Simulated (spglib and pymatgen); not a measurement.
Space group Cmcm (No. 63); a = 3.966 Å, b = 9.644 Å, c = 13.092 Å, α = β = γ = 90.00°

```csv
atom,site,symmetry,x,y,z
Sc,8f,m..,0.0000,0.0838,0.6111
Sc,4c,m2m,0.0000,0.6380,0.2500
Si,4c,m2m,0.0000,0.3389,0.2500
Si,8f,m..,0.0000,0.6172,0.0388
Ni,8f,m..,0.0000,0.2079,0.0963
```

Problem. Do the factor-group analysis of the Γ-point phonons.

Solution. Point group mmm, 16 atoms in the primitive cell, 48 modes. Γ = 8Ag + 5B1g + 3B2g + 8B3g + 3Au + 8B1u + 8B2u + 5B3u. Acoustic: B1u + B2u + B3u. IR active: 7B1u + 7B2u + 4B3u. Raman active: 8Ag + 5B1g + 3B2g + 8B3g. Silent: 3Au. (Labels as in phonopy's character tables, standard setting.)

Structure: Materials Project mp-11338, relaxed with DFT. Analysis: spglib and pymatgen, 0.01 Å.
